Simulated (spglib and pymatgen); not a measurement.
BeH₄NF₃: a form to analyse

An unreduced description of a crystal follows.

```xyz
36
Lattice="0.0000 -4.4870 0.0000 0.0958 0.0000 13.0196 -5.7347 4.4870 13.0196" Properties=species:S:1:pos:R:3 pbc="T T T"
Be    -4.2346    -0.7445    19.2371
Be    -1.3673    -2.3751    12.7273
Be    -3.9425     1.4927    17.4156
Be    -1.0751    -0.1253    10.9058
F     -2.8461     1.8885    13.1764
F      0.0213    -0.5210     6.6667
F     -4.0686    -0.0714    17.7841
F     -5.3442     4.1517    23.4346
F     -2.1782    -0.4667     9.9593
F     -5.0456     1.8342    16.4691
F     -4.0828     2.1824    18.8660
F     -0.3122    -2.7304    13.7194
F     -3.1796    -0.3891    20.2291
F     -1.2013    -3.0481    11.2743
F     -2.4768     1.7027    16.9248
F     -1.2155    -0.8149    12.3562
H     -0.9331    -0.5367     2.3884
H     -0.1992    -0.5206     3.8779
H     -1.5663     0.3158    16.6644
H     -0.8289    -1.8770     7.0507
H     -1.5179    -1.4261    16.6540
H     -4.4336     1.0517    23.1742
H     -5.1296    -0.3667    13.2858
H     -3.7022     0.5020    13.5436
H     -0.8348    -3.6215     7.0338
H     -2.2623     1.7341     6.7760
H     -3.6962    -1.2425    13.5605
H     -4.3853     2.7935    23.1638
H     -3.8005     1.9042     8.8982
H     -3.0666     1.8880    10.3877
H     -4.4370    -0.3451    14.7922
H     -1.5696    -2.7744     8.2824
N     -1.3671    -2.7529     7.2799
N     -3.9750     1.9078     9.9072
N     -4.2345    -0.3667    13.7897
N     -1.1076    -0.5403     3.3975
```

Q: Reduce this cell to its standard setting and name the space group.

A: Monoclinic, point group m, Pearson symbol mP36; the primitive cell holds 36 atoms. Sites, in one of the equivalent choices of origin:

Space group Pc (No. 7); a = 5.8305 Å, b = 4.4870 Å, c = 14.2266 Å, α = γ = 90.00°, β = 113.77°

| atom | site | symmetry | x | y | z |
|---|---|---|---|---|---|
| Be | 2a | 1 | 0.9473 | 0.1803 | 0.1776 |
| Be | 2a | 1 | 0.0348 | 0.6817 | 0.3175 |
| H | 2a | 1 | 0.5666 | 0.7316 | 0.1378 |
| H | 2a | 1 | 0.3056 | 0.5298 | 0.1191 |
| H | 2a | 1 | 0.2981 | 0.0820 | 0.6199 |
| H | 2a | 1 | 0.3282 | 0.7280 | 0.0234 |
| H | 2a | 1 | 0.4317 | 0.2341 | 0.3604 |
| H | 2a | 1 | 0.6983 | 0.4293 | 0.3815 |
| H | 2a | 1 | 0.6960 | 0.0405 | 0.3802 |
| H | 2a | 1 | 0.6643 | 0.2293 | 0.4761 |
| N | 2a | 1 | 0.3745 | 0.7272 | 0.1009 |
| N | 2a | 1 | 0.6233 | 0.2341 | 0.3991 |
| F | 2a | 1 | 0.9535 | 0.1683 | 0.7059 |
| F | 2a | 1 | 0.6866 | 0.2564 | 0.1049 |
| F | 2a | 1 | 0.1616 | 0.2271 | 0.1399 |
| F | 2a | 1 | 0.0328 | 0.3340 | 0.2890 |
| F | 2a | 1 | 0.2907 | 0.2391 | 0.8937 |
| F | 2a | 1 | 0.8151 | 0.7315 | 0.3520 |

The structure is the DFT-relaxed one (GGA, GGA+U or r2SCAN) of Materials Project entry mp-696961. Analysis: spglib and pymatgen, 0.01 Å.
